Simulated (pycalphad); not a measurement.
CALPHAD calculation (pycalphad, COST 507 light-alloy database (1999)), 1 atm. No gas phase is included, though pure Mg would boil below 1650 K. The data set is of 1999 and partly superseded. Diffusion is slow at the low end, where real alloys seldom reach equilibrium.

Molar enthalpy of Mn-0.6962Mg (wt.%) in equilibrium (SER reference):

```tsv
T (K)	H (kJ/mol)	phases
1650	69.22	LIQUID
1550	64.44	LIQUID
1500	62.05	LIQUID
1450	50.04	BCC_A2 + LIQUID
1350	38.66	CUB_A13 + LIQUID
1250	34.64	CUB_A13 + LIQUID
1150	30.74	CUB_A13 + LIQUID
1050	26.97	CUB_A13 + LIQUID
950	21.06	CBCC_A12 + LIQUID
900	19.08	CBCC_A12 + HCP_A3
850	17.27	CBCC_A12 + HCP_A3
750	13.78	CBCC_A12 + HCP_A3
650	10.44	CBCC_A12 + HCP_A3
550	7.25	CBCC_A12 + HCP_A3
450	4.23	CBCC_A12 + HCP_A3
350	1.39	CBCC_A12 + HCP_A3
```

Cooling from 1500 K to 900 K, across the freezing range, releases 43.0 kJ/mol, or 789 J/g. The slope is 48 J/(mol K) in the liquid and 36 J/(mol K) just below the solidus, where it includes any heat of precipitation. Liquidus 1498 K, solidus 924 K. Changes were sought between steps of 50 K, so a narrower field can be missed.

BCC_A2 is bcc; HCP_A3 is hcp; CBCC_A12 is α-Mn; CUB_A13 is β-Mn.
